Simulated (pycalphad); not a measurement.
All values are pycalphad results on the COST 507 light-alloy database (1999) (1 atm), not direct measurements. No gas phase is included, though pure Mg would boil below 1377 °C. The database dates from 1999; later assessments differ in places, in temperatures and in the compounds included. Kinetics are ignored, which matters at the lower temperatures.

**Question.** How does the equilibrium phase assembly of Al-0.34Mn-9.92Mg (at.%) change on cooling from 1377 °C to 97 °C?

**Answer.** 
```
T (°C)              phases above              phases below
-------  -----------------------  ------------------------
623.3                     liquid            AL6MN + liquid
612.8             AL6MN + liquid      AL6MN + fcc + liquid
517.4       AL6MN + fcc + liquid               AL6MN + fcc
350.7                AL6MN + fcc   AL6MN + ALMG_BETA + fcc
167 ± 1  AL6MN + ALMG_BETA + fcc  AL12MN + ALMG_BETA + fcc
```
Changes were sought between steps of 40 K, so a narrower field can be missed.

Database names, with the compositions (at.%) that they take in these runs: AL6MN: Al 86 Mn 14; ALMG_BETA: Al 61 Mg 39; AL12MN: Al 92 Mn 8.
